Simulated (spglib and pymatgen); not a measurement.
# ZrIn2 in I4₁/amd

Space group I4₁/amd, origin choice 1 (No. 141); a = 4.411 Å, b = 4.411 Å, c = 27.367 Å, α = 90.00°, β = 90.00°, γ = 90.00°

```json
[
 {"atom": "Zr", "site": "8e", "symmetry": "2mm.", "x": "0.0000", "y": "0.0000", "z": "0.4229"},
 {"atom": "In", "site": "8e", "symmetry": "2mm.", "x": "0.0000", "y": "0.0000", "z": "0.2495"},
 {"atom": "In", "site": "8e", "symmetry": "2mm.", "x": "0.0000", "y": "0.0000", "z": "0.0880"}
]
```

### Question
Decompose the zone-centre vibrations into irreducible representations and say which are IR or Raman active.

### Answer
Point group 4/mmm, 12 atoms in the primitive cell, 36 modes. Γ = 3A1g + 3B1g + 6Eg + 3A2u + 3B2u + 6Eu. Acoustic: A2u + Eu. IR active: 2A2u + 5Eu. Raman active: 3A1g + 3B1g + 6Eg. Silent: 3B2u. (Labels as in phonopy's character tables, standard setting.)

### Question
Which tensor components does the point group allow?

### Answer
```
Property                                                                                Value
------------------------  -------------------------------------------------------------------
Point group                                                                             4/mmm
Centre of inversion                                                                       yes
Chiral (Sohncke) group                                                                     no
Spontaneous polarisation                                                            forbidden
Dielectric tensor                                       2 independent; non-zero ε11, ε22, ε33
Piezoelectric tensor                                                                 all zero
Elastic tensor            6 independent; non-zero C11, C12, C13, C22, C23, C33, C44, C55, C66
```

(Cartesian frame: a along x, b in the xy plane; Voigt indices.)

Coordinates from mp-20800 of the Materials Project (computed, not measured). Analysis: spglib and pymatgen, 0.01 Å.
